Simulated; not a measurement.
Potential energy curve for GeB (cation, charge +1), lowest triplet found (which spin is the ground state isn't settled by this scan).

Computed with: ROMP2 = MP2 on ROHF/aug-cc-pVDZ, cores with 3d frozen run with an electronic-structure code; NEVPT2 = SC NEVPT2 on CASSCF(6,8)/aug-cc-pVDZ, cores with 3d frozen; CASSCF(6,8)/aug-cc-pVDZ.

Total energies in hartree (comparable only within one method and basis):

```csv
R / Å,ROMP2,NEVPT2,"CASSCF(6,8)"
2.07,-2099.68946,-2099.71430,-2099.66947
2.14,-2099.69196,-2099.71744,-2099.67223
2.22,-2099.69233,-2099.71885,-2099.67332
2.29,-2099.69090,-2099.71878,-2099.67298
2.44,-2099.68620,-2099.71612,-2099.66984
2.55,-2099.68261,-2099.71297,-2099.66643
2.78,-2099.67514,-2099.70522,-2099.65830
3.00,-2099.66811,-2099.69755,-2099.65047
3.29,-2099.65933,-2099.68790,-2099.64092
3.59,-2099.65106,-2099.67893,-2099.63218
4.02,-2099.64078,-2099.66711,-2099.62165
4.48,-2099.63215,-2099.65707,-2099.61353
5.07,-2099.62533,-2099.64978,-2099.60752
5.98,-2099.62107,-2099.64546,-2099.60380
6.92,-2099.61957,-2099.64400,-2099.60243
```

The scan ran from 1.47 to 6.92 Å; beyond the distances shown full CI changes its symmetry label. The T1 diagnostic of CCSD on the restricted reference of ROMP2 exceeds 0.045 at 2.07 to 3.00, 4.02 to 5.07 Å.
